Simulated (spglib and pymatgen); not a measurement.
An unreduced description of a crystal follows.

```
Sr3Ca(CuO3)2
1.0
   -8.43606     2.92572     6.27449
   -1.23202     5.80222    -5.95093
    2.66253     0.45021    -7.53281
Ca Cu O Sr
1 2 6 3
Direct
  0.10281   0.50090   0.69294
  0.28551   0.02520   0.52214
  0.77451   0.53940   0.00954
  0.27411   0.04520   0.00644
  0.84651   0.77540   0.92754
  0.78881   0.52950   0.52164
  0.36821   0.25370   0.44924
  0.19941   0.79250   0.59544
  0.70321   0.29950   0.09384
  0.60361   0.00310   0.19224
  0.45891   0.55780   0.34254
  0.95331   0.06200   0.83764
```

### Question
Reduce this cell to its standard setting and name the space group.

### Answer
Monoclinic, point group m, Pearson symbol mS24; the primitive cell holds 12 atoms. Sites, in one of the equivalent choices of origin:

Space group Cm (No. 8); a = 13.029 Å, b = 3.937 Å, c = 6.967 Å, α = γ = 90.00°, β = 105.50°

```json
[
 {"atom": "Sr", "site": "2a", "symmetry": "m", "x": "0.3526", "y": "0.5000", "z": "0.6763"},
 {"atom": "Sr", "site": "2a", "symmetry": "m", "x": "0.1476", "y": "0.0000", "z": "0.8266"},
 {"atom": "Sr", "site": "2a", "symmetry": "m", "x": "0.1483", "y": "0.0000", "z": "0.3217"},
 {"atom": "Ca", "site": "2a", "symmetry": "m", "x": "0.3541", "y": "0.5000", "z": "0.1770"},
 {"atom": "Cu", "site": "2a", "symmetry": "m", "x": "0.0006", "y": "0.5000", "z": "0.0062"},
 {"atom": "Cu", "site": "2a", "symmetry": "m", "x": "0.4990", "y": "0.0000", "z": "0.4936"},
 {"atom": "O", "site": "2a", "symmetry": "m", "x": "0.1546", "y": "0.5000", "z": "0.5779"},
 {"atom": "O", "site": "2a", "symmetry": "m", "x": "0.1600", "y": "0.5000", "z": "0.0795"},
 {"atom": "O", "site": "2a", "symmetry": "m", "x": "0.3450", "y": "0.0000", "z": "0.4116"},
 {"atom": "O", "site": "2a", "symmetry": "m", "x": "0.3450", "y": "0.0000", "z": "0.9333"},
 {"atom": "O", "site": "2a", "symmetry": "m", "x": "0.4963", "y": "0.5000", "z": "0.4905"},
 {"atom": "O", "site": "2a", "symmetry": "m", "x": "0.4968", "y": "0.5000", "z": "0.0057"}
]
```

Structure: Materials Project mp-1218473, relaxed with DFT. Analysis: spglib and pymatgen, 0.01 Å.
